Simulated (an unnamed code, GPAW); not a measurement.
# InCo3P (model structure): optical spectrum from first principles, part 2 of 3

Aim: the dielectric function of InCo3P (model structure), and the optical constants that follow from it. The structure is a model built here, which may or may not match a known phase. It was built so: All N replaced by P in the Pm-3m structure of InCo3N. The cell is first relaxed with the unnamed code.

GPAW 26.7.0; DFT, PBE, plane-wave PAW (GPAW data sets), scalar-relativistic, RPA, optical limit.

So far: The starting structure; Relaxation.

## Step 3: Ground state

The self-consistent density comes first; it also tells whether there is a gap, which decides the occupations and the need for a Drude term.

This step: DFT, PBE, plane-wave PAW (GPAW data sets), scalar-relativistic, ground state (GPAW 26.7.0).

The input, gs.py:

```python
from ase import Atoms
from ase.dft.bandgap import bandgap
from gpaw import GPAW, PW, FermiDirac

atoms = Atoms(['In', 'Co', 'Co', 'Co', 'P'],
              cell=[[4.15363279, 0.00000000, 0.00000000],
                    [0.00000000, 4.15363279, 0.00000000],
                    [0.00000000, 0.00000000, 4.15363279]],
              scaled_positions=[[1.00000000, 0.00000000, 0.00000000],
                                [0.00000000, 0.50000000, 0.50000000],
                                [0.50000000, 1.00000000, 0.50000000],
                                [0.50000000, 0.50000000, 0.00000000],
                                [0.50000000, 0.50000000, 0.50000000]],
              pbc=[True, True, True])
atoms.set_initial_magnetic_moments([0.0, 2.0, 2.0, 2.0, 0.0])
atoms.calc = GPAW(mode=PW(450), xc='PBE', kpts={'size': (6, 6, 6), 'gamma': True},
                  occupations=FermiDirac(0.05), maxiter=150, txt='gs.txt')
print('energy (eV)', atoms.get_potential_energy())
print('Fermi level (eV)', atoms.calc.get_fermi_level())
print('valence electrons', atoms.calc.get_number_of_electrons())
print('gap (eV)', bandgap(atoms.calc, output=None)[0])
print('direct gap (eV)', bandgap(atoms.calc, direct=True, output=None)[0])
print('moments', atoms.get_magnetic_moments().round(3).tolist())
atoms.calc.write('gs.gpw')
```

The run is started by

```console
$ OMP_NUM_THREADS=1 python gs.py
```

Numbers of over 12 decimals in the logs are rounded to 6 here.

The program printed:

```text
__  _  _
 | _ |_)|_||  |
 |__||  | ||/\| - 26.7.0

Versions:
  Python: 3.12.14
  ASE:    3.29.0
  Numpy:  2.5.5
  Scipy:  1.18.1
  Libxc:  7.0.0

Input parameters:
  mode=PW(ecut=450.000000),
  kpts=MonkhorstPack(size=(6, 6, 6), gamma=True),
  maxiter=150,
  occupations=Occupations(name='fermi-dirac', width=0.05, fixmagmom=False),
  xc=XC(name='PBE')

Diagonalizing LCAO Hamiltonian
Converting LCAO to pw mode
    .---------.
   /|         |
  / |         |
 *  |         |
 | Co   P     |
 |  .-Co------.
 | /    Co   /
 |/         /
 In--------*

Atoms  # Å, Bohr magnetons
|   | symbol |        x |        y |        z |    initial magnetic moments |
| 0 |     In | 4.153633 | 0.000000 | 0.000000 | ( 0.0000,  0.0000,  0.0000) |
| 1 |     Co | 0.000000 | 2.076816 | 2.076816 | ( 0.0000,  0.0000,  2.0000) |
| 2 |     Co | 2.076816 | 4.153633 | 2.076816 | ( 0.0000,  0.0000,  2.0000) |
| 3 |     Co | 2.076816 | 2.076816 | 0.000000 | ( 0.0000,  0.0000,  2.0000) |
| 4 |      P | 2.076816 | 2.076816 | 2.076816 | ( 0.0000,  0.0000,  0.0000) |

Unit cell  # Å
| periodic |        x |        y |        z |  lengths |    angles |
|      yes | 4.153633 | 0.000000 | 0.000000 | 4.153633 | 90.000000 |
|      yes | 0.000000 | 4.153633 | 0.000000 | 4.153633 | 90.000000 |
|      yes | 0.000000 | 0.000000 | 4.153633 | 4.153633 | 90.000000 |

Number of symmetries: 48
Symmetry operations  # r_c * U_cc + t_c -> r_c
|    | kind |            matrix            |
|  0 |  E   |  1, 0, 0,  0, 1, 0,  0, 0, 1 |
|  1 |  σ   |  1, 0, 0,  0, 1, 0,  0, 0,-1 |
|  2 |  σ   |  1, 0, 0,  0, 0, 1,  0, 1, 0 |
|  3 |  C4  |  1, 0, 0,  0, 0, 1,  0,-1, 0 |
|  4 |  C4  |  1, 0, 0,  0, 0,-1,  0, 1, 0 |
|  5 |  σ   |  1, 0, 0,  0, 0,-1,  0,-1, 0 |
|  6 |  σ   |  1, 0, 0,  0,-1, 0,  0, 0, 1 |
|  7 |  C2  |  1, 0, 0,  0,-1, 0,  0, 0,-1 |
|  8 |  σ   |  0, 1, 0,  1, 0, 0,  0, 0, 1 |
|  9 |  C2  |  0, 1, 0,  1, 0, 0,  0, 0,-1 |
| 10 |  C3  |  0, 1, 0,  0, 0, 1,  1, 0, 0 |
| 11 |  S6  |  0, 1, 0,  0, 0, 1, -1, 0, 0 |
| 12 |  S6  |  0, 1, 0,  0, 0,-1,  1, 0, 0 |
| 13 |  C3  |  0, 1, 0,  0, 0,-1, -1, 0, 0 |
| 14 |  C4  |  0, 1, 0, -1, 0, 0,  0, 0, 1 |
| 15 |  S4  |  0, 1, 0, -1, 0, 0,  0, 0,-1 |
| 16 |  C3  |  0, 0, 1,  1, 0, 0,  0, 1, 0 |
| 17 |  S6  |  0, 0, 1,  1, 0, 0,  0,-1, 0 |
| 18 |  σ   |  0, 0, 1,  0, 1, 0,  1, 0, 0 |
| 19 |  C4  |  0, 0, 1,  0, 1, 0, -1, 0, 0 |
| 20 |  C2  |  0, 0, 1,  0,-1, 0,  1, 0, 0 |
| 21 |  S4  |  0, 0, 1,  0,-1, 0, -1, 0, 0 |
| 22 |  S6  |  0, 0, 1, -1, 0, 0,  0, 1, 0 |
| 23 |  C3  |  0, 0, 1, -1, 0, 0,  0,-1, 0 |
| 24 |  S6  |  0, 0,-1,  1, 0, 0,  0, 1, 0 |
| 25 |  C3  |  0, 0,-1,  1, 0, 0,  0,-1, 0 |
| 26 |  C4  |  0, 0,-1,  0, 1, 0,  1, 0, 0 |
| 27 |  σ   |  0, 0,-1,  0, 1, 0, -1, 0, 0 |
| 28 |  S4  |  0, 0,-1,  0,-1, 0,  1, 0, 0 |
| 29 |  C2  |  0, 0,-1,  0,-1, 0, -1, 0, 0 |
| 30 |  C3  |  0, 0,-1, -1, 0, 0,  0, 1, 0 |
| 31 |  S6  |  0, 0,-1, -1, 0, 0,  0,-1, 0 |
| 32 |  C4  |  0,-1, 0,  1, 0, 0,  0, 0, 1 |
| 33 |  S4  |  0,-1, 0,  1, 0, 0,  0, 0,-1 |
| 34 |  S6  |  0,-1, 0,  0, 0, 1,  1, 0, 0 |
| 35 |  C3  |  0,-1, 0,  0, 0, 1, -1, 0, 0 |
| 36 |  C3  |  0,-1, 0,  0, 0,-1,  1, 0, 0 |
| 37 |  S6  |  0,-1, 0,  0, 0,-1, -1, 0, 0 |
| 38 |  σ   |  0,-1, 0, -1, 0, 0,  0, 0, 1 |
| 39 |  C2  |  0,-1, 0, -1, 0, 0,  0, 0,-1 |
| 40 |  σ   | -1, 0, 0,  0, 1, 0,  0, 0, 1 |
| 41 |  C2  | -1, 0, 0,  0, 1, 0,  0, 0,-1 |
| 42 |  C2  | -1, 0, 0,  0, 0, 1,  0, 1, 0 |
| 43 |  S4  | -1, 0, 0,  0, 0, 1,  0,-1, 0 |
| 44 |  S4  | -1, 0, 0,  0, 0,-1,  0, 1, 0 |
| 45 |  C2  | -1, 0, 0,  0, 0,-1,  0,-1, 0 |
| 46 |  C2  | -1, 0, 0,  0,-1, 0,  0, 0, 1 |
| 47 |  i   | -1, 0, 0,  0,-1, 0,  0, 0,-1 |

BZ-sampling:
  Number of BZ points: 216
  Number of IBZ points: 20

  Monkhorst-Pack size: [6, 6, 6]
  Monkhorst-Pack shift: [0.083333, 0.083333, 0.083333]

K-points  # in reciprocal-cell coordinates
|     |                                coordinates |     weight |
|   0 | (  0.00000000,   0.00000000,   0.00000000) | 0.00462963 |
|   1 | (  0.16666667,   0.00000000,   0.00000000) | 0.02777778 |
|   2 | (  0.16666667,   0.16666667,   0.00000000) | 0.05555556 |
|   3 | (  0.16666667,   0.16666667,   0.16666667) | 0.03703704 |
|   4 | (  0.33333333,   0.00000000,   0.00000000) | 0.02777778 |
|   5 | (  0.33333333,   0.16666667,   0.00000000) | 0.11111111 |
|   6 | (  0.33333333,   0.16666667,   0.16666667) | 0.11111111 |
|   7 | (  0.33333333,   0.33333333,   0.00000000) | 0.05555556 |
|   8 | (  0.33333333,   0.33333333,   0.16666667) | 0.11111111 |
|   9 | (  0.33333333,   0.33333333,   0.33333333) | 0.03703704 |
| ... |                                            |            |
|  19 | (  0.50000000,   0.50000000,   0.50000000) | 0.00462963 |

Plane wave coefficients: 1596
Cutoff: 450.000000 eV

Spin-components: 2 (collinear spins)
Bands:           35
Projectors:      29
Spin-degeneracy: 1
Datatype:        complex128

Parallelization:
  kpt:    1
  domain: 1
  band:   1

Density:
  Valence electrons: 45.0
  Components: 2
  Grid points: [21 21 21]
  Charge: 0.0  # |e|

Potential:
  Grid points: [21 21 21]

species:
  In:
    name:    Indium
    id:
    Z:       49.0
    valence: 13
    core:    36
    charge:  0.0  # [|e|]
    compensation charges:
      type: gauss
      rc: 0.36  # [Å]
      lmax: 2
    cutoffs:
      filter: 2.09  # [Å]
      core: 2.48  # [Å]
    projectors
    | kind |    occ | energy [eV] | rcut [Å] |
    |   5s |  2.000 |      -8.203 |    1.185 |
    |   5p |  1.000 |      -2.521 |    1.244 |
    |   4d | 10.000 |     -18.629 |    1.148 |
    |    s |        |      19.008 |    1.185 |
    |    p |        |      24.691 |    1.244 |
    |    d |        |       8.583 |    1.148 |

    Using partial waves for In as LCAO basis

  Co:
    name:    Cobalt
    id:
    Z:       27.0
    valence: 9
    core:    18
    charge:  0.0  # [|e|]
    compensation charges:
      type: gauss
      rc: 0.32  # [Å]
      lmax: 2
    cutoffs:
      filter: 1.87  # [Å]
      core: 2.55  # [Å]
    projectors
    | kind |    occ | energy [eV] | rcut [Å] |
    |   4s |  2.000 |      -5.469 |    1.005 |
    |   4p |  0.000 |      -1.277 |    1.058 |
    |   3d |  7.000 |      -8.205 |    1.005 |
    |    s |        |      21.742 |    1.005 |
    |    p |        |      25.934 |    1.058 |
    |    d |        |      19.007 |    1.005 |

    Using partial waves for Co as LCAO basis

  P:
    name:    Phosphorus
    id:
    Z:       15.0
    valence: 5
    core:    10
    charge:  0.0  # [|e|]
    compensation charges:
      type: gauss
      rc: 0.30  # [Å]
      lmax: 2
    cutoffs:
      filter: 1.69  # [Å]
      core: 1.81  # [Å]
    projectors
    | kind |    occ | energy [eV] | rcut [Å] |
    |   3s |  2.000 |     -13.968 |    0.953 |
    |   3p |  3.000 |      -5.506 |    0.953 |
    |    s |        |      13.244 |    0.953 |
    |    p |        |      21.705 |    0.953 |
    |    d |        |       0.000 |    0.953 |

    Using partial waves for P as LCAO basis

Reference energy: -282986.463036  # eV

eigensolver:
  PPCG
  Converge bands: occupied
  niter=2

density mixing:
  MSR1-Mixer
  Pratt-step length: 0.05
  Maximum mixing coefficient: 0.75
  Old densities: 10
  SVD Regularization: 0.005
  Good broyden scale: 1.0
  Trust region scale: 1.0
  Backstep threshold: 4.0
  History deletion threshold: 6.0
  Fourier metric: weight=20.0, sigma=0.015

occupation numbers:
  Fermi-Dirac:
    width: 0.0500  # eV

poisson solver:
  ecut: 3600.000000  # eV

xc functional:
  name: PBE with 2 nearest neighbor stencil

convergence criteria:
- Maximum [total energy] change in last 3 cyles: 0.0005 eV / valence electron
- Maximum integral of absolute [dens]ity change: 0.0001 electrons / valence electron
- Maximum integral of absolute [eigenst]ate change: 4e-08 eV^2 / valence electron
maximum number of iterations: 150

SCF iterations
|iter     |      energy | eigst |  dens |  magmom |
|iter:   1||  -32.999120 | +0.55 |       |  +6.0114|
|iter:   2||  -32.469251 | -1.28 | -0.84 |  +5.8588|
|iter:   3||  -31.673616 | -1.44 | -0.92 |  +4.9729|
|iter:   4||  -31.808374 | -2.34 | -1.16 |  +3.9980|
|iter:   5||  -31.941093 | -2.54 | -1.44 |  +2.8382|
|iter:   6||  -31.955610 | -3.29 | -1.91 |  +2.4946|
|iter:   7||  -31.960329c| -3.49 | -2.19 |  +2.3107|
|iter:   8||  -31.962731c| -3.70 | -2.46 |  +2.1712|
|iter:   9||  -31.963494c| -4.29 | -2.78 |  +2.0890|
|iter:  10||  -31.964053c| -4.63 | -3.02 |  +2.0118|
|iter:  11||  -31.964328c| -4.79 | -3.24 |  +1.9434|
|iter:  12||  -31.964306c| -6.15 | -3.83 |  +1.9523|
|iter:  13||  -31.964300c| -7.38 | -4.39c|  +1.9538|
|iter:  14||  -31.964299c| -7.66c| -4.73c|  +1.9541|

Converged in 14 steps
Energy contributions relative to reference atoms: (reference = -282986.463036)

Energy contributions:
  Kinetic:          62.964866
  Coulomb:         -50.916938
  Zero:              0.870047
  External:          0.000000
  Xc:              -44.862730
  Entropy:          -0.039087
  Spinorbit:         0.000000
  ----------------------------
  Free energy:     -31.983843
  Extrapolated:    -31.964299

dipole moment: (-24.995818, -24.995818, -24.995818)  # |e|*Ang

Total magnetic moment: (0.000000, 0.000000, 1.954073)

Local magnetic moments
|        x |        y |         z |
| 0.000000 | 0.000000 | -0.013874 |  # In   0
| 0.000000 | 0.000000 |  0.673551 |  # Co   1
| 0.000000 | 0.000000 |  0.673551 |  # Co   2
| 0.000000 | 0.000000 |  0.673551 |  # Co   3
| 0.000000 | 0.000000 | -0.005476 |  # P    4

Fermi level: 9.250
Eigenvalues  # (at kpt = [0.000, 0.000, 0.000])
| band index |      eig [eV] | occ [0-1] |      eig [eV] | occ [0-1] |
|          0 |        -5.154 |     1.000 |        -5.164 |     1.000 |
|        ... |               |           |               |           |
|         16 |         7.153 |     1.000 |         7.548 |     1.000 |
|         17 |         8.252 |     1.000 |         8.631 |     1.000 |
|         18 |         8.252 |     1.000 |         8.631 |     1.000 |
|         19 |         8.252 |     1.000 |         8.631 |     1.000 |
|         20 |         8.350 |     1.000 |         9.186 |     0.785 |
|         21 |         8.350 |     1.000 |         9.186 |     0.785 |
|         22 |         8.350 |     1.000 |         9.186 |     0.785 |
|         23 |         8.614 |     1.000 |         9.680 |     0.000 |
|         24 |        10.882 |     0.000 |        11.213 |     0.000 |
|         25 |        12.602 |     0.000 |        12.604 |     0.000 |
|         26 |        12.602 |     0.000 |        12.604 |     0.000 |
|         27 |        12.629 |     0.000 |        12.604 |     0.000 |
|         28 |        12.629 |     0.000 |        13.008 |     0.000 |
|         29 |        12.629 |     0.000 |        13.008 |     0.000 |
|         30 |        18.063 |     0.000 |        18.133 |     0.000 |
|        ... |               |           |               |           |
|         34 |        23.994 |     0.000 |        24.015 |     0.000 |

No gap
No difference between direct/indirect transitions

--- standard output ---
energy (eV) -31.964299
Fermi level (eV) 9.250339
valence electrons 45.0
gap (eV) 0.0
direct gap (eV) 0.0
moments [-0.014, 0.674, 0.674, 0.674, -0.005]
```

Numbers from this step:

* energy: -31.96 eV
* Fermi energy: 9.250 eV
* electrons: 45
* site moments: -0.014, 0.674, 0.674, 0.674, -0.005 μB

There are states at the Fermi level within the smearing, so the occupations stay smeared and the carriers get a Drude term.

## Step 4: Bands for the response

The response needs many more empty bands than the density does.

This step: DFT, PBE, plane-wave PAW (GPAW data sets), scalar-relativistic, bands at fixed density (GPAW 26.7.0).

The input, nscf.py:

```python
from ase.dft.bandgap import bandgap
from gpaw import GPAW, FermiDirac

calc = GPAW('gs.gpw').fixed_density(kpts={'size': (8, 8, 8), 'gamma': True}, nbands=55, convergence={'bands': 49},
                                    occupations=FermiDirac(0.05), txt='nscf.txt')
print('gap (eV)', bandgap(calc, output=None)[0])
print('direct gap (eV)', bandgap(calc, direct=True, output=None)[0])
print('top band over the Fermi level (eV)', min(calc.get_eigenvalues(kpt=k)[48] for k in range(len(calc.get_ibz_k_points()))) - calc.get_fermi_level())
calc.write('full.gpw', mode='all')
```

The run is started by

```console
$ OMP_NUM_THREADS=1 python nscf.py
```

The program printed:

```text
Diagonalizing LCAO Hamiltonian
Converting LCAO to pw mode
convergence criteria:
- Maximum integral of absolute [eigenst]ate change: 4e-08 eV^2 / valence electron
maximum number of iterations: 150

SCF iterations
|iter     |      energy | eigst |  dens |  magmom |
|iter:   1||             | +2.68 |       |  +1.9541|
|iter:   2||             | +1.66 |       |  +1.9541|
|iter:   3||             | +0.55 |       |  +1.9541|
|iter:   4||             | -0.47 |       |  +1.9541|
|iter:   5||             | -1.24 |       |  +1.9541|
|iter:   6||             | -1.95 |       |  +1.9541|
|iter:   7||             | -2.50 |       |  +1.9541|
|iter:   8||             | -3.02 |       |  +1.9541|
|iter:   9||             | -3.48 |       |  +1.9541|
|iter:  10||             | -3.92 |       |  +1.9541|
|iter:  11||             | -4.35 |       |  +1.9541|
|iter:  12||             | -4.76 |       |  +1.9541|
|iter:  13||             | -5.16 |       |  +1.9541|
|iter:  14||             | -5.56 |       |  +1.9541|
|iter:  15||             | -5.95 |       |  +1.9541|
|iter:  16||             | -6.34 |       |  +1.9541|
|iter:  17||             | -6.73 |       |  +1.9541|
|iter:  18||             | -7.08 |       |  +1.9541|
|iter:  19||             | -7.28 |       |  +1.9541|
|iter:  20||             | -7.52c|       |  +1.9541|
SCF steps: 20
  __  _  _
 | _ |_)|_||  |
 |__||  | ||/\| - 26.7.0

Versions:
  Python: 3.12.14
  ASE:    3.29.0
  Numpy:  2.5.5
  Scipy:  1.18.1
  Libxc:  7.0.0

Input parameters:
  mode=PW(ecut=450.000000),
  convergence={'bands': 49},
  gpts=array([21, 21, 21]),
  kpts=MonkhorstPack(size=(8, 8, 8), gamma=True),
  maxiter=150,
  nbands=55,
  occupations=Occupations(name='fermi-dirac', width=0.05, fixmagmom=False),
  parallel={},
  xc=XC(name='PBE')

--- standard output ---
gap (eV) 0.0
direct gap (eV) 0.0
top band over the Fermi level (eV) 19.916868
```

[end of part 2 of 3]

[Machine, clock and banner lines and Python warnings are left out of the logs.]

[Logs are printed without paths, hosts, clocks, repeated set-up lines and the standing remarks that a program may print on its own settings, such as how far it seeks lower states.]

[Hosts, paths, dates, database ids (printed as entryN), source tags and the programs' standing remarks are cut or masked in the printed files.]
